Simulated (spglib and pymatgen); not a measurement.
# Er(CoGe)6 structure problem

The cell below is in an arbitrary setting: basis, origin, orientation and order of atoms are not standard.

```yaml
crystal:
  lattice:
    - [-2.53449, -4.38987, 7.85053]
    - [-2.53449, 4.38987, 0.00000]
    - [0.00000, 0.00000, -7.85053]
  atoms:
    - { symbol: Co, position: [0.96735, 0.99119, 0.77675] }
    - { symbol: Co, position: [0.96735, 0.49119, 0.77675] }
    - { symbol: Co, position: [0.96735, 0.99119, 0.27685] }
    - { symbol: Co, position: [0.46735, 0.49119, 0.27675] }
    - { symbol: Co, position: [0.96735, 0.49119, 0.27685] }
    - { symbol: Co, position: [0.46735, 0.49119, 0.77685] }
    - { symbol: Er, position: [0.46735, 0.99119, 0.52680] }
    - { symbol: Ge, position: [0.46735, 0.99119, 0.87118] }
    - { symbol: Ge, position: [0.80069, 0.65785, 0.86013] }
    - { symbol: Ge, position: [0.13402, 0.32452, 0.19346] }
    - { symbol: Ge, position: [0.46735, 0.99119, 0.18242] }
    - { symbol: Ge, position: [0.13402, 0.32452, 0.69346] }
    - { symbol: Ge, position: [0.80069, 0.65785, 0.36013] }
```

Determine the space group and list the independent atoms.

Hexagonal, point group 6/mmm, Pearson symbol hP13; the primitive cell holds 13 atoms. Sites, in one of the equivalent choices of origin:

Space group P6/mmm (No. 191); a = 5.0690 Å, b = 5.0690 Å, c = 7.8505 Å, α = 90.00°, β = 90.00°, γ = 120.00°

```json
[
 {"atom": "Er", "site": "1a", "symmetry": "6/mmm", "x": "0.0000", "y": "0.0000", "z": "0.0000"},
 {"atom": "Co", "site": "6i", "symmetry": "2mm", "x": "0.5000", "y": "0.5000", "z": "0.2501"},
 {"atom": "Ge", "site": "2c", "symmetry": "-6m2", "x": "0.3333", "y": "0.6667", "z": "0.0000"},
 {"atom": "Ge", "site": "2d", "symmetry": "-6m2", "x": "0.3333", "y": "0.6667", "z": "0.5000"},
 {"atom": "Ge", "site": "2e", "symmetry": "6mm", "x": "0.0000", "y": "0.0000", "z": "0.3444"}
]
```

The structure is the DFT-relaxed one (GGA, GGA+U or r2SCAN) of Materials Project entry mp-1103894. Worked out with spglib and pymatgen to 0.01 Å.
